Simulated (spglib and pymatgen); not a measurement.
# EuLu2O4 structure problem

```cif
data_Eu4Lu8O16
_chemical_formula_sum 'Eu4 Lu8 O16'
_space_group_name_H-M_alt 'Pnma'
_space_group_IT_number 62
_space_group_name_Hall '-P 2ac 2n'
_cell_length_a 9.81507
_cell_length_b 3.29730
_cell_length_c 11.60943
_cell_angle_alpha 90.000
_cell_angle_beta 90.000
_cell_angle_gamma 90.000
loop_
_atom_site_label
_atom_site_type_symbol
_atom_site_symmetry_multiplicity
_atom_site_Wyckoff_symbol
_atom_site_fract_x
_atom_site_fract_y
_atom_site_fract_z
_atom_site_occupancy
Eu1 Eu 4 c 0.24732 0.25000 0.65125 1
Lu1 Lu 4 c 0.07853 0.25000 0.39093 1
Lu2 Lu 4 c 0.07449 0.25000 0.88798 1
O1 O 4 c 0.07691 0.25000 0.07647 1
O2 O 4 c 0.01772 0.75000 0.28326 1
O3 O 4 c 0.37600 0.25000 0.02084 1
O4 O 4 c 0.29008 0.25000 0.32891 1
```

Problem. With the formal charges Eu +2, Lu +3, O -2, give the electrostatic site potentials and the Ewald energy per formula unit.

Solution. Ewald energy -202.58 eV per EuLu2O4 (-19546 kJ/mol). Potentials: Eu (4c) -20.25 V, Lu (4c at 0.079, 0.250, 0.391) -31.69 V, Lu (4c at 0.074, 0.250, 0.888) -31.52 V, O (4c at 0.077, 0.250, 0.076) 21.79 V, O (4c at 0.018, 0.750, 0.283) 21.79 V, O (4c at 0.376, 0.250, 0.021) 21.81 V, O (4c at 0.290, 0.250, 0.329) 22.14 V (zero of potential: the cell average). This is the point-charge term alone, without repulsion, polarisation or covalency.

The structure is the DFT-relaxed one (GGA, GGA+U or r2SCAN) of Materials Project entry mp-984697. Analysis: spglib and pymatgen, 0.01 Å.
